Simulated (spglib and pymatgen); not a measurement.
```
H4BrN
1.0
    4.00010     0.00000     0.00000
    0.00000     4.00010     0.00000
    0.00000     0.00000     4.00010
H Br N
4 1 1
Direct
  0.14921   0.14921   0.85079
  0.14921   0.85079   0.14921
  0.85079   0.85079   0.85079
  0.85079   0.14921   0.14921
  0.50000   0.50000   0.50000
  0.00000   0.00000   0.00000
```

Question: Give the reciprocal lattice vectors (with 2π) and the volume of the Brillouin zone.

Answer: rows in 1/Å:
```
1.5708  0.0000  0.0000
0.0000  1.5708  0.0000
0.0000  0.0000  1.5708
```

Zone volume 3.875 Å⁻³.

Question: Reduce the Γ-centred 8×8×8 Monkhorst–Pack mesh by symmetry and time reversal: how many points are left?

Answer: 35 of 512.

The structure is the DFT-relaxed one (GGA, GGA+U or r2SCAN) of Materials Project entry mp-36248. Analysis: spglib and pymatgen, 0.01 Å.
